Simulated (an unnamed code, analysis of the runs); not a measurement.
## A single-molecule junction: chain of 1 furan ring with nitrile ends, between Au (111) faces with adatoms

Where do the molecule's levels lie against the Fermi level, and what passes?

Program: the unnamed code. Level of theory: DFT PBE, plane waves, PAW; relaxation of a junction, electrodes held but for their tips, in the first sound run; inputs show where later runs differ. Results are calculated unless marked as measured.

## (1) Set-up

The cell holds 58 atoms: 47 Au, 2 N, 6 C, 1 O and 2 H. Cell: a = 8.825 Å, b = 8.825 Å, c = 24.974 Å, α = 90.0°, β = 90.0°, γ = 60.0°. Electrodes: Au (111) 3x3 face with an adatom; the apex atoms were set 10.900 Å apart; the free molecule is N#Cc1ccc(C#N)o1. Regions: lower lead, 28 atoms (28 Au); bridge, 11 atoms (2 N, 6 C, 1 O and 2 H); upper lead, 19 atoms (19 Au). The structure is stacked along c, and the current runs across the ab planes.

## (2) Relaxing the junction

The bridge and the electrodes' tips relax, while 45 atoms stay at the lead's spacing, so that the ends still repeat as a lead.

input.yaml

```yaml
crystal:
  lattice:
    - [8.8246926292, 0.0, 0.0]
    - [4.4123463146, 7.6424079975, 0.0]
    - [0.0, 0.0, 24.9743332574]
  atoms:
    - { symbol: Au, position: [0.833333333, 0.833333333, 0.0] }
    - { symbol: Au, position: [0.833333333, 0.166666667, 0.0] }
    - { symbol: Au, position: [0.833333333, 0.5, 0.0] }
    - { symbol: Au, position: [0.166666667, 0.833333333, 0.0] }
    - { symbol: Au, position: [0.166666667, 0.166666667, 0.0] }
    - { symbol: Au, position: [0.166666667, 0.5, 0.0] }
    - { symbol: Au, position: [0.5, 0.833333333, 0.0] }
    - { symbol: Au, position: [0.5, 0.166666667, 0.0] }
    - { symbol: Au, position: [0.5, 0.5, 0.0] }
    - { symbol: Au, position: [0.944444444, 0.944444444, 0.096169819] }
    - { symbol: Au, position: [0.944444444, 0.277777778, 0.096169819] }
    - { symbol: Au, position: [0.944444444, 0.611111111, 0.096169819] }
    - { symbol: Au, position: [0.277777778, 0.944444444, 0.096169819] }
    - { symbol: Au, position: [0.277777778, 0.277777778, 0.096169819] }
    - { symbol: Au, position: [0.277777778, 0.611111111, 0.096169819] }
    - { symbol: Au, position: [0.611111111, 0.944444444, 0.096169819] }
    - { symbol: Au, position: [0.611111111, 0.277777778, 0.096169819] }
    - { symbol: Au, position: [0.611111111, 0.611111111, 0.096169819] }
    - { symbol: Au, position: [0.055555556, 0.055555556, 0.192339639] }
    - { symbol: Au, position: [0.055555556, 0.388888889, 0.192339639] }
    - { symbol: Au, position: [0.055555556, 0.722222222, 0.192339639] }
    - { symbol: Au, position: [0.388888889, 0.055555556, 0.192339639] }
    - { symbol: Au, position: [0.388888889, 0.388888889, 0.192339639] }
    - { symbol: Au, position: [0.388888889, 0.722222222, 0.192339639] }
    - { symbol: Au, position: [0.722222222, 0.055555556, 0.192339639] }
    - { symbol: Au, position: [0.722222222, 0.388888889, 0.192339639] }
    - { symbol: Au, position: [0.722222222, 0.722222222, 0.192339639] }
    - { symbol: Au, position: [0.5, 0.5, 0.281777571] }
    - { symbol: "N", position: [0.603183755, 0.499996697, 0.362623734] }
    - { symbol: C, position: [0.657257344, 0.499994966, 0.404991278] }
    - { symbol: C, position: [0.726566299, 0.499993711, 0.456297815] }
    - { symbol: C, position: [0.876572144, 0.49999437, 0.471572217] }
    - { symbol: C, position: [0.876571911, 0.499994782, 0.52842776] }
    - { symbol: C, position: [0.726566151, 0.499993946, 0.543702166] }
    - { symbol: O, position: [0.634129682, 0.499992834, 0.499999986] }
    - { symbol: C, position: [0.657257156, 0.49999528, 0.595008706] }
    - { symbol: "N", position: [0.603183623, 0.499996903, 0.637376262] }
    - { symbol: H, position: [0.973764027, 0.499995336, 0.445144345] }
    - { symbol: H, position: [0.973763518, 0.499996242, 0.554855639] }
    - { symbol: Au, position: [0.5, 0.5, 0.718222429] }
    - { symbol: Au, position: [0.277777778, 0.277777778, 0.807660361] }
    - { symbol: Au, position: [0.277777778, 0.611111111, 0.807660361] }
    - { symbol: Au, position: [0.277777778, 0.944444444, 0.807660361] }
    - { symbol: Au, position: [0.611111111, 0.277777778, 0.807660361] }
    - { symbol: Au, position: [0.611111111, 0.611111111, 0.807660361] }
    - { symbol: Au, position: [0.611111111, 0.944444444, 0.807660361] }
    - { symbol: Au, position: [0.944444444, 0.277777778, 0.807660361] }
    - { symbol: Au, position: [0.944444444, 0.611111111, 0.807660361] }
    - { symbol: Au, position: [0.944444444, 0.944444444, 0.807660361] }
    - { symbol: Au, position: [0.388888889, 0.388888889, 0.903830181] }
    - { symbol: Au, position: [0.388888889, 0.722222222, 0.903830181] }
    - { symbol: Au, position: [0.388888889, 0.055555556, 0.903830181] }
    - { symbol: Au, position: [0.722222222, 0.388888889, 0.903830181] }
    - { symbol: Au, position: [0.722222222, 0.722222222, 0.903830181] }
    - { symbol: Au, position: [0.722222222, 0.055555556, 0.903830181] }
    - { symbol: Au, position: [0.055555556, 0.388888889, 0.903830181] }
    - { symbol: Au, position: [0.055555556, 0.722222222, 0.903830181] }
    - { symbol: Au, position: [0.055555556, 0.055555556, 0.903830181] }
kpoints:
  mp_grid: { grid: [2, 2, 1] }
scf:
  occupations: { method: fermi_dirac, width: 0.1 }
hamiltonian:
  xc: pbe
relax:
  constraints:
    - { sites: [0, 1, 2, 3, 4, 5, 6, 7, 8, 9, 10, 11, 12, 13, 14, 15, 16, 17, 18, 19, 20, 21, 22, 23, 24, 25, 26, 40, 41, 42, 43, 44, 45, 46, 47, 48, 49, 50, 51, 52, 53, 54, 55, 56, 57] }
  f_tol: 0.05
  max_steps: 35
```

Launch:

```bash
$ dft run input.yaml --threads 16 --pin off --max-ram 61440MiB --backend cuda --events-out ev --progress --plain --runs-dir out --max-vram 78GiB
```

Then come: transmission between the leads; landauer integrals; the molecule alone.

Before running: what should come out for the conductance, PBE?

The junction conducts 0.0511 G₀ at 300 K; the nearest peak of T(E) above 0.3 on either side, where the window holds one (others may lie past its ends), lies 0.25 eV above the Fermi level. A peak of T(E) lies close to the Fermi level, so the values hang on its place, which a semilocal functional gives only roughly, and a spin-polarised solution was not tried. The energy step of 0.05 eV was too wide for the program's own thermal average, so the values at 300 K come from a linear interpolation of T(E) and are rough where T(E) is steep.

```
HOMO-LUMO gap of the free, neutral molecule : 3.44 eV
conductance, PBE                            : 0.0511 G₀
```

The mesh of 4 × 4 points across the current is coarse: where the lead's channel count steps, T(E) can show bumps that belong to the mesh. Transport is coherent and elastic here: the atoms are frozen, so scattering by vibrations plays no part. Spin-orbit coupling is left out, which matters for the bands of heavy atoms. In 1 run the program finds the step of the lead's Hamiltonian too large, so longer leads may change the transmission. A cell with an odd number of electrons ran without spin; a level of the scatterer near the Fermi level could split if spin were allowed.

Measured cost of this study's runs, whether or not they are used above (unnamed code, PBE, cutoff 420 eV), all on 1 × NVIDIA GB200 (shared by up to 2 runs) with 16 threads of Arm Neoverse V2, shared host:

| run | formula | atoms | k-mesh | wall time |
| --- | --- | --- | --- | --- |
| relaxation of atoms | H2C6N2O | 11 | 1×1×1 | 2.8 s |
| relaxation of atoms | H2Au47C6N2O | 58 | 2×2×1 | 9.9 s |
| SCF, transmission and DOS | H2Au47C6N2O | 58 | 4×4×1 | 2.4 min |

[Logs are printed without paths, hosts, clocks, repeated set-up lines and the standing remarks that a program may print on its own settings, such as how far it seeks lower states.]

[Hosts, paths, dates, database ids (printed as entryN), source tags and the programs' standing remarks are cut or masked in the printed files.]
